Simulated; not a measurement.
# By hand: energy of one form of SrZrO3 over another

Subject: the energy of one form of SrZrO3 over another. The value is E(A) − E(B), in meV per atom.

A: SrZrO3 (cubic perovskite, Pm-3m), 5 atoms in the cell. Conventional cell: a = 4.1722 Å, b = 4.1722 Å, c = 4.1722 Å, α = 90.00°, β = 90.00°, γ = 90.00°.

B: SrZrO3 (Pnma), 20 atoms in the cell.
```yaml
crystal:
  lattice:
    - [0.00000, 0.00000, 5.82222]
    - [5.87809, 0.00000, 0.00000]
    - [0.00000, 8.25579, 0.00000]
  atoms:
    - { symbol: Sr, position: [0.00697, 0.53106, 0.25000] }
    - { symbol: Sr, position: [0.99303, 0.46894, 0.75000] }
    - { symbol: Sr, position: [0.50697, 0.96894, 0.75000] }
    - { symbol: Sr, position: [0.49303, 0.03106, 0.25000] }
    - { symbol: Zr, position: [0.00000, 0.00000, 0.00000] }
    - { symbol: Zr, position: [0.50000, 0.50000, 0.00000] }
    - { symbol: Zr, position: [0.50000, 0.50000, 0.50000] }
    - { symbol: Zr, position: [0.00000, 0.00000, 0.50000] }
    - { symbol: O, position: [0.21461, 0.28518, 0.46035] }
    - { symbol: O, position: [0.78539, 0.71482, 0.53965] }
    - { symbol: O, position: [0.71461, 0.21482, 0.53965] }
    - { symbol: O, position: [0.28539, 0.78518, 0.46035] }
    - { symbol: O, position: [0.28539, 0.78518, 0.03965] }
    - { symbol: O, position: [0.71461, 0.21482, 0.96035] }
    - { symbol: O, position: [0.78539, 0.71482, 0.96035] }
    - { symbol: O, position: [0.21461, 0.28518, 0.03965] }
    - { symbol: O, position: [0.92488, 0.98053, 0.25000] }
    - { symbol: O, position: [0.07512, 0.01947, 0.75000] }
    - { symbol: O, position: [0.42488, 0.51947, 0.75000] }
    - { symbol: O, position: [0.57512, 0.48053, 0.25000] }
```

Method: PAW, neutral cells at 0 K with nuclei at rest, on structures from PBE. The program runs with its default PAW set. Other levels take these structures. The lattices are those relaxed with PBE, so at other levels the solids can be strained. Larger cells are relaxed from a start prepared with the learned potential CHGNet, on a coarser mesh till forces fall under 0.03 eV/Å, which some starts already meet. The PAW files were made for PBE and serve at the other functionals too. Space groups of crystals are read within 0.01 Å. No phonons were computed, so the higher form may be unstable once its symmetry is let go.

Total energies of the cells in eV, at zero smearing width. They compare only within one column; the weights balance every element.

```tsv
cell	atoms	weight	PBEsol
A: SrZrO3 (cubic perovskite)	5	+4	-9312.27366
B: SrZrO3 (Pnma)	20	−1	-37250.23261
```

PBEsol: 4 × (-9312.27366) − (-37250.23261) = 1.138 eV; dividing by 20 atoms gives 57 meV/atom.

What follows from the PBEsol value: Against the thermal energy at 300 K, k_BT = 25.9 meV, the difference of 56.9 meV per atom is 2.2 k_BT. To turn the order at 1000 K, where k_BT = 86.2 meV, the higher one would need 0.66 k_B per atom more entropy.
